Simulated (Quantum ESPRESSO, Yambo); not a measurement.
An input for Yambo 5.3.0 (MgIBr (1T monolayer (Janus))):

```
HF_and_locXC
gw0
dyson
ppa
em1d
rim_cut
rim_w
RandQpts= 3000000
RandGvec= 100 RL
CUTGeo= "slab z"
RandGvecW= 9 RL
EXXRLvcs= 76 Ry
VXCRLvcs= 304 Ry
Chimod= "HARTREE"
% BndsRnXp
 1 | 158 |
%
NGsBlkXp= 8 Ry
% LongDrXp
 1 | 1 | 0 |
%
% GbndRnge
 1 | 158 |
%
DysSolver= "n"
ExtendOut
PPAPntXp= 27.21138 eV
% QPkrange
 1 | 1 | 25 | 28 |
%
```

```sh
OMP_NUM_THREADS=1 mpirun -n 4 yambo -F gw2.in -J gw2 -C gw2 > gw2.log
```

The stored states that it reads are on a 6×6×1 mesh. The cell holds 3 atoms: 1 Mg, 1 Br and 1 I. Cell: a = 4.057 Å, b = 4.057 Å, c = 15.000 Å, α = 90.0°, β = 90.0°, γ = 120.0°. Vacuum lies along c.

**Question.** How long will it take on 4 MPI ranks of Arm Neoverse V1, shared host, and how much memory?

It took 9.6 min; on shared hardware allow 4.8 min to 19 min. Peak host memory was 3.2 GiB.

The screening grows as filled bands × empty bands × pairs of k points, times the square of the screening basis for the matrix.

[Paths, hosts, dates, memory and timing lines, banners, echoed tables and standing remarks are left out of the program output.]

[Logs are printed without paths, hosts, clocks, repeated set-up lines and the standing remarks that a program may print on its own settings, such as how far it seeks lower states.]

[Runs of the session that timed out or met a known fault of the program may be left out.]

[Hosts, paths, dates, database ids (printed as entryN), source tags and the programs' standing remarks are cut or masked in the printed files.]

[This study's Quantum ESPRESSO runs used version 7.5.]
